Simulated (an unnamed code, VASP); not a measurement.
# PbO (Litharge): VASP beside the unnamed code, part 2 of 2

Wanted: the spread between two codes on one cell, functional and k mesh.

VASP 6.6.1 and the unnamed code.

So far: The structure; VASP: band structure, PBE-EpsX.

The database entry behind the starting cell differs from later determinations by our own check (an axis about 0.4 % long against later determinations), so it need not match the best structure at ambient conditions.

## (3) the unnamed code: band structure, PBE-EpsX

Level of this step: the unnamed code beside VASP: Kohn-Sham DFT, plane waves, PBE-EpsX (unnamed code).

The unnamed code runs on its default PAW (the set named soft_2) files.

The same cell, functional, mesh and smearing now go to the unnamed code, which takes its cutoff from its data sets.

The input, input.yaml:

```yaml
crystal:
  lattice:
    - [3.99, 0.0, 0.0]
    - [0.0, 3.99, 0.0]
    - [0.0, 0.0, 5.01]
  atoms:
    - { symbol: Pb, position: [0.0, 0.5, 0.24] }
    - { symbol: Pb, position: [0.5, 0.0, 0.76] }
    - { symbol: O, position: [0.0, 0.0, 0.0] }
    - { symbol: O, position: [0.5, 0.5, 0.0] }
hamiltonian:
  xc: { exchange: pbe, correlation: pbe, exx: { coeff: 0.15 } }
  pseudopotentials: { kind: paw }
kpoints:
  mp_grid: { grid: [4, 4, 3] }
  band_path:
    path:
      - [0.0, 0.0, 0.0]
      - [0.0, 0.4, 0.0]
      - [0.3, 0.5, 0.0]
      - [0.5, 0.5, 0.0]
      - [0.3, 0.3, 0.0]
      - [0.0, 0.0, 0.1]
      - [0.0, 0.0, 0.5]
      - [0.0, 0.4, 0.5]
      - [0.3, 0.5, 0.5]
      - [0.3, 0.3, 0.5]
      - [0.0, 0.5, 0.1]
      - [0.5, 0.5, 0.0]
      - [0.5, 0.5, 0.5]
    npoints: 1
scf:
  occupations: { method: gaussian, width: 0.02 }
  n_extra_bands: 8
output:
  forces: true
  stress: true
  eigenvalues: true
```

On the command line:

```bash
$ dft run input.yaml --threads 4 --pin off --max-ram 9216MiB --backend cpu --events-out ev --progress --plain --runs-dir out
```

Numbers of over 12 decimals in the logs are rounded to 6 here.

What it wrote:

```text
Warning: output.stress: scf.convergence.dr2_threshold = 1e-7 eV (the SCF's general default) is looser than the 4e-10 eV advised for a printed stress (1e-10 eV for each atom of the cell: 4). What an SCF threshold leaves in a stress goes as its square root, and in the free energy as the threshold itself, and one threshold admits the most on a small cell: [figures from the program's tests cut] Set scf.convergence.dr2_threshold to 4e-10 eV or tighter. The threshold is an SCF's pass mark: one that does not reach it within its budget of iterations ends unconverged, or closes short of it on a stop that the run arms, and scf.convergence.dr2_threshold's page says what that costs each kind of run
Warning: output.stress: scf.exx.energy_threshold = 1e-6 eV is looser than the 4e-8 eV advised for a stress under a hybrid functional (1e-8 eV for each atom of the cell: 4). Every SCF of the exchange loop can meet its threshold on dr2 while the loop round them stops early: no threshold on dr2 bounds what that leaves in the stress. Set scf.exx.energy_threshold to 4e-8 eV or tighter. The threshold is the loop's pass mark: a loop that does not reach it within its budget of cycles ends unconverged, and scf.exx.energy_threshold's page has the law
scf.n_extra_bands = 8 over 20 filled bands (N_el = 40.0): the run solves 28 bands
Engine: dft, aarch64-unknown-linux-gnu
Pseudopotentials: kind: paw
Pseudopotential: Pb, paw, valence charge 14, recommended cutoff 420 eV (normal), Pb.paw
Pseudopotential: O, paw, valence charge 6, recommended cutoff 420 eV (normal), O.paw
Functional definition: unnamed
  parameter a_1 = 0.15
  exchange = (1 - a_1)*pbe_x + a_1*exact_x
  correlation = pbe_c
Crystal: 4 atoms, lattice volume = 79.760 Å³
Basis set: ecut = 420 eV, 1569 PW (Γ), exchange–correlation on 54×54×72 points (8 copies of the dense FFT grid, shifted against one another)
Bands: 28, of which v1, the nominal top of the filled ones, is band 20 counted from 1 (19 counted from 0)
Symmetry: 16 space group operations
Space group: P4/nmm (ITA 129), of the structure as read, at distance tolerance 4.3e-5 Å
k-points: 12 of 48
Non-local potential: Pb, projectors of the file, l = 0: 2, l = 1: 2, l = 2: 2, l = 3: 2
Non-local potential: O, projectors of the file, l = 0: 2, l = 1: 2, l = 2: 1
PAW form: soft (Blöchl's): semilocal exchange-correlation on the pseudo side does not see the compensation charge
PAW frozen core: Pb, regenerated for the run's functional, and the local potential with it (the file was generated under x = pbe(κ = 0.804, μ = 0.219515), c = pbe(β = 0.066725))
PAW frozen core: O, regenerated for the run's functional, and the local potential with it (the file was generated under x = pbe(κ = 0.804, μ = 0.219515), c = pbe(β = 0.066725))
PAW one-centre angular grid: Pb, 590 points (default); XC on 64 Gauss nodes
PAW one-centre angular grid: O, 110 points (default); XC on 64 Gauss nodes
Initial density: superposition of atomic densities (neutral atoms: chi_scale 0, normalization atom), corrected by the library's trained network
Initial wavefunctions: pseudopotential atomic-orbital guess
Functional: x = pbe(κ = 0.804, μ = 0.219515), c = pbe(β = 0.066725), warm-up for x = 0.85 pbe(κ = 0.804, μ = 0.219515) + 0.15 exact, c = pbe(β = 0.066725)
SCF iter   1: F=—  HF=-24947.067713 eV  |F-HF|=—  |Δ(HF+E_count)|=         —  Δρ=1.53e-3  dr2=1.42e-3  ethr=1.77e-3  ⟨swp⟩=12.8  Hψ=1606  notcnv=0
preconditioner: auto → none  [insulator: Δε(μ)=1.147 eV  Ē_g=17.397 eV  σ=0.020 eV  W_gap=1.00  n_scr=18 (ndim 8)  ℏωp=26.3 eV  f_vac=0.035  D(μ)=0.00/eV (n_scr^D=0)]
SCF iter   2: F=—  HF=-24947.068421 eV  |F-HF|=—  |Δ(HF+E_count)|=   7.08e-4  Δρ=8.14e-4  dr2=2.01e-4  ethr=3.54e-6  ⟨swp⟩=5.2  Hψ=1103  notcnv=0  defer=4
SCF iter   3: F=-24947.068519 eV  HF=-24947.068534 eV  |F-HF|=1.49e-5  |Δ(HF+E_count)|=   1.13e-4  Δρ=4.38e-4  dr2=1.13e-4  ethr=5.02e-7  ⟨swp⟩=3.0  Hψ=664  notcnv=0
SCF 1 stopped early in 3 iterations: F = -24947.068519 eV  dr2 = 1.13e-4
  greatest PAW one-centre occupation: 0.983 electrons in one spin orbital (limit 2), on the Pb atom at site 1 (counted from 0), in its partial waves of l = 2
Initial density: handed on by an earlier stage of this run
Initial wavefunctions: those handed on with the density
Functional: x = 0.85 pbe(κ = 0.804, μ = 0.219515) + 0.15 exact, c = pbe(β = 0.066725)
Frozen-core exchange: fock
SCF iter   1: F=—  HF=-24947.404923 eV  |F-HF|=—  |Δ(HF+E_count)|=         —  Δρ=6.06e-3  dr2=3.95e-2  ethr=2.82e-6  ⟨swp⟩=6.3  Hψ=1547  notcnv=0
preconditioner: auto → none  [insulator: Δε(μ)=1.994 eV  Ē_g=19.193 eV  σ=0.020 eV  W_gap=1.00  n_scr=18 (ndim 8)  ℏωp=26.3 eV  f_vac=0.035  D(μ)=0.00/eV (n_scr^D=0)]
SCF iter   2: F=—  HF=-24947.400968 eV  |F-HF|=—  |Δ(HF+E_count)|=   3.95e-3  Δρ=6.35e-3  dr2=2.84e-2  ethr=2.82e-6  ⟨swp⟩=4.6  Hψ=1238  notcnv=0
SCF iter   3: F=—  HF=-24947.395610 eV  |F-HF|=—  |Δ(HF+E_count)|=   5.36e-3  Δρ=1.67e-3  dr2=2.62e-3  ethr=2.82e-6  ⟨swp⟩=4.0  Hψ=1131  notcnv=0
SCF iter   4: F=—  HF=-24947.400394 eV  |F-HF|=—  |Δ(HF+E_count)|=   4.78e-3  Δρ=9.11e-4  dr2=7.22e-4  ethr=2.82e-6  ⟨swp⟩=3.2  Hψ=770  notcnv=0
iter 5 solved again at ethr=4.38e-8 eV; its pass at ethr=1.67e-6 eV (dr2=1.75e-5 eV) is discarded
SCF iter   5: F=—  HF=-24947.400242 eV  |F-HF|=—  |Δ(HF+E_count)|=   1.52e-4  Δρ=1.70e-4  dr2=2.13e-5  ethr=4.38e-8  ⟨swp⟩=4.0  Hψ=1422  notcnv=0
eigensolver tolerance schedule: the retry pair's looser diagonalisation over-reported the residual by 0.13 of it (diagonalisation noise at 0.13 of the residual, at the tolerance the schedule requests for it); recorded, not acted on — ethr = c·dr2/N_el stays at c = 1.0e-1
SCF iter   6: F=—  HF=-24947.400295 eV  |F-HF|=—  |Δ(HF+E_count)|=   5.22e-5  Δρ=1.08e-4  dr2=1.03e-5  ethr=3.88e-8  ⟨swp⟩=3.7  Hψ=723  notcnv=0
SCF iter   7: F=-24947.400293 eV  HF=-24947.400293 eV  |F-HF|=1.13e-7  |Δ(HF+E_count)|=   1.85e-6  Δρ=1.30e-5  dr2=5.75e-7  ethr=2.47e-8  ⟨swp⟩=2.2  Hψ=599  notcnv=0
SCF 2 stopped early in 7 iterations: F = -24947.400293 eV  dr2 = 5.75e-7
  Residual-converged pass: ⟨swp⟩=4.0  Hψ=981  notcnv=0  max |occ|·‖R‖ = 6.6e-6 eV (tolerance 6.7e-6 eV)  dr2=5.01e-7  dr2_onsite=1.75e-8  max |Δocc| = 0.0e0
hybrid outer 1: dexx = +5.445e-3 eV, tail = 5.78e-6 eV
Frozen-core exchange: fock
SCF iter   1: F=—  HF=-24947.400245 eV  |F-HF|=—  |Δ(HF+E_count)|=         —  Δρ=3.02e-5  dr2=8.34e-7  ethr=7.23e-8  ⟨swp⟩=4.9  Hψ=869  notcnv=0
preconditioner: auto → none  [insulator: Δε(μ)=1.923 eV  Ē_g=19.158 eV  σ=0.020 eV  W_gap=1.00  n_scr=18 (ndim 8)  ℏωp=26.3 eV  f_vac=0.038  D(μ)=0.00/eV (n_scr^D=0)]
SCF iter   2: F=—  HF=-24947.400245 eV  |F-HF|=—  |Δ(HF+E_count)|=   1.04e-7  Δρ=6.57e-6  dr2=2.20e-8  ethr=1.88e-9  ⟨swp⟩=3.5  Hψ=816  notcnv=0
SCF iter   3: F=—  HF=-24947.400245 eV  |F-HF|=—  |Δ(HF+E_count)|=   6.01e-8  Δρ=3.47e-6  dr2=5.20e-9  ethr=3.41e-11  ⟨swp⟩=4.2  Hψ=984  notcnv=0
SCF iter   4: F=-24947.400245 eV  HF=-24947.400245 eV  |F-HF|=2.11e-10  |Δ(HF+E_count)|=  5.31e-10  Δρ=1.33e-6  dr2=5.82e-10  ethr=1.10e-11  ⟨swp⟩=2.0  Hψ=589  notcnv=0
SCF 3 converged in 4 iterations: F = -24947.400245 eV  dr2 = 5.82e-10
  Residual-converged pass: ⟨swp⟩=4.0  Hψ=863  notcnv=0  max |occ|·‖R‖ = 6.1e-7 eV (tolerance 6.3e-7 eV)  dr2=5.58e-10  dr2_onsite=2.50e-10  max |Δocc| = 0.0e0
hybrid outer 2: dexx = +5.732e-8 eV, tail = 2.41e-9 eV, Δε = 1.03e-3 eV (about 2.46e-5 eV left of the loop's levels), ΔF = 1.32e-2 eV/Å (tail 1.04e-3)
Frozen-core exchange: fock
SCF iter   1: F=—  HF=-24947.400245 eV  |F-HF|=—  |Δ(HF+E_count)|=         —  Δρ=1.47e-6  dr2=6.76e-10  ethr=3.01e-11  ⟨swp⟩=6.1  Hψ=906  notcnv=0
preconditioner: auto → none  [insulator: Δε(μ)=1.923 eV  Ē_g=19.159 eV  σ=0.020 eV  W_gap=1.00  n_scr=18 (ndim 8)  ℏωp=26.3 eV  f_vac=0.038  D(μ)=0.00/eV (n_scr^D=0)]
SCF iter   2: F=-24947.400245 eV  HF=-24947.400245 eV  |F-HF|=6.91e-11  |Δ(HF+E_count)|=  1.75e-10  Δρ=5.77e-7  dr2=8.91e-11  ethr=1.68e-12  ⟨swp⟩=3.0  Hψ=629  notcnv=0
SCF 4 converged in 2 iterations: F = -24947.400245 eV  dr2 = 8.91e-11
  Residual-converged pass: ⟨swp⟩=3.6  Hψ=810  notcnv=0  max |occ|·‖R‖ = 2.7e-7 eV (tolerance 2.8e-7 eV)  dr2=8.93e-11  dr2_onsite=4.24e-11  max |Δocc| = 0.0e0
hybrid outer 3: dexx = +1.129e-11 eV, tail = 2.61e-10 eV, Δε = 1.05e-5 eV (about 6.88e-6 eV left of the loop's levels), ΔF = 5.27e-5 eV/Å (tail 6.83e-5)
NSCF: frozen V_eff on 13 k-points
hybrid SCF converged: 3 outer / 13 inner (+3 warm-up), last move |dexx| = 1.13e-11 eV, tail = 2.61e-10 eV
Stability not checked: this state was not tested for a lower state beside it, because the functional holds exact exchange (a hybrid, or Hartree-Fock), whose exchange loop this test does not read (fock_operator; see scf.lower_state_search)
Free energy (F): -24947.400245 eV
Frozen-core exchange: fock
Harris-Foulkes:  -24947.400245 eV  (|F-HF|=6.91e-11)
Internal energy: -24947.400245 eV  (E = F + TS)
E sigma→0 (E₀):  -24947.400245 eV
Fermi energy:    8.924133 eV
--- Per-component energies (eV) ---
  E_band       = -155.259035
  E_kinetic    = 928.149152
  E_local      = -3096.760615  (includes V_loc(G=0)·N_el)
  E_nonlocal   = 797.164501
  E_hartree    = 1233.798227
  E_xc         = -506.775541
  E_vxc        = -390.173042  (∫ρ·V_xc dr)
  E_exx        = -70.600964  (= α·E_x^exact, valence–valence)
  E_paw        = -21142.425534  (= ΣΔE_a)
  E_vpaw       = -720.038530  (= ΣTr[D̂ρ^β])
  E_aug_tail   = 0.004810  (compensation charges beyond the density's cutoff)
  E_ewald      = -3090.369968
  E_core_change = 0.415687  (= ΣΔE_core)
  E_smearing   = -0.000000  (= −TS)
  E_closure    = 0.000000  (closes the sum)
  Σ components = -24947.400245   (vs F -24947.400245, Δ=0.00e0)
--- Forces (eV/Å), atoms counted from 1 ---
  atom   1  Pb     0.00000000     0.00000000    -0.40397322
  atom   2  Pb     0.00000000     0.00000000     0.40397322
  atom   3  O      0.00000000     0.00000000     0.00000000
  atom   4  O      0.00000000     0.00000000     0.00000000
  max |Σ_I F_I| component: 0.00e0 eV/Å
--- Stress (GPa, compression-positive) ---
        0.787314       0.000000       0.000000
        0.000000       0.787314       0.000000
        0.000000       0.000000       0.220828
  P = ⅓ Tr σ = 0.5985 GPa (5.985 kbar)
--- Band table (eV; the first three rows and the last of 12) ---
  k-point 0: bands = [... 16 lower, 5.9879, 6.0763, 6.0763, 7.9627, 11.2984, 14.4944, 14.4944, 14.5648, ... 4 higher]
  k-point 1: bands = [... 16 lower, 5.9559, 6.0573, 6.0573, 7.2303, 10.9110, 13.0845, 13.0845, 13.5015, ... 4 higher]
  k-point 2: bands = [... 16 lower, 5.2094, 5.6499, 5.7802, 7.6912, 12.4112, 12.4864, 14.5319, 14.8434, ... 4 higher]
  k-point 11: bands = [... 16 lower, 5.6874, 5.6874, 6.7175, 6.7175, 11.3249, 11.3249, 14.6707, 14.6707, ... 4 higher]
```

Elapsed: 37 s, on 4 threads of Arm Neoverse V2, shared host; peak memory 1.1 GiB; 2.2 min of CPU time.

## (4) Side by side

Known differences besides the PAW data sets themselves: exact exchange at q = 0 is treated differently, which shows on coarse meshes; VASP keeps PBE cores, the unnamed code makes them for the functional; the cutoff is 420 eV in the unnamed code and 520 eV in VASP; VASP takes a coarser grid for exact exchange (PRECFOCK = Fast). Total energies have different zeros and are not compared.

Both answers:

```tsv
quantity	unnamed code	VASP	difference
gap over the path points (eV)	1.923	1.920	+0.003
```

Forces (eV/Å; atoms numbered as in POSCAR):

```tsv
atom	unnamed code x, y, z	VASP x, y, z
Pb1	0.000, 0.000, -0.404	0.000, 0.000, -0.352
Pb2	0.000, 0.000, 0.404	0.000, 0.000, 0.352
O3	0.000, 0.000, 0.000	0.000, 0.000, 0.000
O4	0.000, 0.000, 0.000	0.000, 0.000, 0.000
```

Levels at points of the path, from each program's valence-band top (eV; 4 filled, then empty):

```tsv
k (reciprocal lattice)	unnamed code	VASP
0.000 0.000 0.000	-1.98 -1.89 -1.89 0.00 3.34 6.53 6.53	-1.98 -1.89 -1.89 0.00 3.31 6.53 6.53
0.000 0.400 0.000	-3.12 -2.87 -2.28 -1.16 4.15 4.54 7.17	-3.12 -2.88 -2.29 -1.16 4.14 4.53 7.16
0.300 0.500 0.000	-2.17 -2.17 -1.55 -1.55 2.94 2.94 6.32	-2.17 -2.17 -1.55 -1.55 2.94 2.94 6.30
0.500 0.500 0.000	-1.79 -1.79 -1.24 -1.24 1.92 1.92 6.19	-1.78 -1.78 -1.25 -1.25 1.92 1.92 6.18
0.300 0.300 0.000	-2.93 -2.75 -1.41 -0.88 3.32 3.81 5.84	-2.93 -2.76 -1.41 -0.88 3.31 3.81 5.83
0.000 0.000 0.100	-1.98 -1.89 -1.89 -0.06 3.24 6.20 6.20	-1.99 -1.89 -1.89 -0.06 3.22 6.20 6.20
0.000 0.000 0.500	-2.02 -1.91 -1.91 -1.14 2.97 4.85 4.85	-2.02 -1.92 -1.92 -1.14 2.93 4.85 4.85
0.000 0.400 0.500	-3.40 -2.86 -1.17 -1.11 3.44 4.39 6.46	-3.40 -2.87 -1.17 -1.11 3.43 4.38 6.46
0.300 0.500 0.500	-1.85 -1.85 -1.71 -1.71 4.42 4.42 5.34	-1.85 -1.85 -1.72 -1.72 4.42 4.42 5.33
0.300 0.300 0.500	-2.58 -1.92 -1.40 -1.38 3.67 4.46 5.02	-2.58 -1.93 -1.41 -1.38 3.67 4.46 5.01
```

The forces differ by 21 meV/Å r.m.s., which is 14.8 % of the r.m.s. force of 0.14 eV/Å (both taken over all components). Among the levels compared (up to four filled and three empty ones at each point), filled levels agree within 10 meV and empty ones within 34 meV.

## (5) Looking for the cause

The difference is large enough to ask for its cause, so further runs change the set-up of one program at a time, as the table lists.

```tsv
run	r.m.s. force difference (meV/Å)
as above	21
cores kept as stored, as VASP does	21
norm-conserving potentials (cutoff 1240 eV)	45
```

Wall times of the further runs, in the table's order: the unnamed code 36 s and the unnamed code 2.4 min, on 4 threads of Arm Neoverse V2, shared host.

## (6) Outcome

* r.m.s. force difference (band structure, PBE-EpsX): 21 meV/Å

The r.m.s. force difference is 21 meV/Å (band structure, PBE-EpsX), beyond the 12 meV/Å picked in this series as the mark of a large difference. For band structure, PBE-EpsX: no further run halves the r.m.s. force difference (one raises it to 45 meV/Å); only the unnamed code's side was varied. 1 further run on this material is not shown. How closely two codes agree says nothing of how well the functional describes the real material.

[Lines on the potential files, build, host, timing and source positions are cut from VASP's logs without a mark.]

[Logs are printed without paths, hosts, clocks, repeated set-up lines and the standing remarks that a program may print on its own settings, such as how far it seeks lower states.]

[Hosts, paths, dates, database ids (printed as entryN), source tags and the programs' standing remarks are cut or masked in the printed files.]
